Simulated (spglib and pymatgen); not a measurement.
The cell below is in an arbitrary setting: basis, origin, orientation and order of atoms are not standard.

```
CELL_PARAMETERS angstrom
      5.03916     3.59909     2.40167
      8.73435    -1.93497     3.07857
      3.81820    10.00910    -4.27255
ATOMIC_POSITIONS crystal
  Mo 0.99193 0.35223 0.62377
  Mo 0.82056 0.03225 0.44438
  Mo 0.71075 0.80830 0.42721
  Mo 0.48684 0.99265 0.28166
  Mo 0.31547 0.67267 0.10227
  Mo 0.59665 0.21660 0.29883
  S  0.49378 0.52319 0.24711
  S  0.16812 0.51151 0.60906
  S  0.26153 0.14636 0.73645
  S  0.38653 0.89465 0.12469
  S  0.81362 0.50171 0.47893
  S  0.92087 0.13025 0.60135
  S  0.04587 0.87854 0.98959
  S  0.13928 0.51339 0.11698
  Sr 0.65370 0.01245 0.86302
```

Q: Find the space group, the conventional cell and the occupied Wyckoff positions.

A: Triclinic, point group -1, Pearson symbol aP15; the primitive cell holds 15 atoms. Sites, in one of the equivalent choices of origin:

Space group P-1 (No. 2); a = 6.547 Å, b = 6.642 Å, c = 6.689 Å, α = 89.58°, β = 89.69°, γ = 88.40°

```csv
atom,site,symmetry,x,y,z
Sr,1a,-1,0.0000,0.0000,0.0000
Mo,2i,1,0.4186,0.2320,0.5616
Mo,2i,1,0.2392,0.5612,0.4210
Mo,2i,1,0.5642,0.4171,0.2317
S,2i,1,0.1266,0.3848,0.7395
S,2i,1,0.7383,0.1233,0.3795
S,2i,1,0.2540,0.2405,0.2470
S,2i,1,0.3841,0.7349,0.1267
```

The structure is the DFT-relaxed one (GGA, GGA+U or r2SCAN) of Materials Project entry mp-8736. Analysis: spglib and pymatgen, 0.01 Å.
